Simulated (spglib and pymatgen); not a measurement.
Simulated powder pattern, Co Kα, λ = 1.79026 Å (kinematic, ideal powder, no thermal factors, no anomalous dispersion; the 14 strongest lines at most, above 1 %, up to 2θ = 90°):

```json
[
 {"2θ (°)": "23.10", "I/Imax (%)": "17"},
 {"2θ (°)": "26.74", "I/Imax (%)": "11"},
 {"2θ (°)": "32.91", "I/Imax (%)": "16"},
 {"2θ (°)": "40.59", "I/Imax (%)": "8.0"},
 {"2θ (°)": "40.59", "I/Imax (%)": "24"},
 {"2θ (°)": "40.61", "I/Imax (%)": "5.6"},
 {"2θ (°)": "45.10", "I/Imax (%)": "14"},
 {"2θ (°)": "47.22", "I/Imax (%)": "80"},
 {"2θ (°)": "47.24", "I/Imax (%)": "100"},
 {"2θ (°)": "69.01", "I/Imax (%)": "26"},
 {"2θ (°)": "78.58", "I/Imax (%)": "6.5"},
 {"2θ (°)": "81.75", "I/Imax (%)": "7.6"},
 {"2θ (°)": "87.84", "I/Imax (%)": "10"},
 {"2θ (°)": "87.86", "I/Imax (%)": "31"}
]
```

Pick the candidate that matches the pattern.
(A) Ta6Ga5, P6₃/mmc (No. 194), a = b = 8.9404 Å, c = 5.4713 Å, α = β = 90.00°, γ = 120.00°
(B) GaN, F-43m (No. 216), a = b = c = 4.5070 Å, α = β = γ = 90.00°
(C) GaBi, F-43m (No. 216), a = b = c = 6.3653 Å, α = β = γ = 90.00°
(D) TaSe3, P2₁/m (No. 11), a = 10.3008 Å, b = 3.5072 Å, c = 15.8343 Å, α = γ = 90.00°, β = 108.86°

A, Ta6Ga5, P6₃/mmc (No. 194), a = b = 8.9404 Å, c = 5.4713 Å, α = β = 90.00°, γ = 120.00°

Other candidates: GaBi, DFT-relaxed, Materials Project mp-1018126; TaSe3, DFT-relaxed, Materials Project mp-1191680; GaN, DFT-relaxed, Materials Project mp-830.

Coordinates from mp-1190774 of the Materials Project (computed, not measured). (spglib and pymatgen; tolerance 0.01 Å.)
